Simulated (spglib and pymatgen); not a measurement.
Simulated powder pattern, Co Kα, λ = 1.79026 Å (kinematic, ideal powder, no thermal factors, no anomalous dispersion; the 14 strongest lines at most, above 1 %, up to 2θ = 90°):

| 2θ (°) | I/Imax (%) |
|---|---|
| 31.77 | 98 |
| 32.22 | 100 |
| 32.25 | 50 |
| 33.06 | 48 |
| 37.11 | 81 |
| 37.29 | 82 |
| 37.70 | 72 |
| 38.23 | 95 |
| 38.48 | 88 |
| 39.00 | 62 |
| 39.39 | 43 |
| 40.07 | 43 |
| 66.38 | 56 |
| 67.42 | 51 |

Q: Which structure gives this pattern?
A) DyFe4(CuO4)3, Im-3 (No. 204), a = b = c = 7.4562 Å, α = β = γ = 90.00°
B) BaDyFe4O7, P2₁ (No. 4), a = 6.2947 Å, b = 9.3784 Å, c = 6.4487 Å, α = γ = 90.00°, β = 91.52°
C) BaYFe2O5, Pmma (No. 51), a = 7.9488 Å, b = 3.9709 Å, c = 7.7035 Å, α = β = γ = 90.00°
D) Ba2FeWO6, I4/mmm (No. 139), a = b = 5.9227 Å, c = 8.1268 Å, α = β = γ = 90.00°

A: B, BaDyFe4O7, P2₁ (No. 4), a = 6.2947 Å, b = 9.3784 Å, c = 6.4487 Å, α = γ = 90.00°, β = 91.52°

Other candidates: DyFe4(CuO4)3, DFT-relaxed, Materials Project mp-1189224; Ba2FeWO6, DFT-relaxed, Materials Project mp-18845; BaYFe2O5, DFT-relaxed, Materials Project mp-542205.

Coordinates from mp-1192895 of the Materials Project (computed, not measured). By spglib and pymatgen, symprec 0.01 Å.
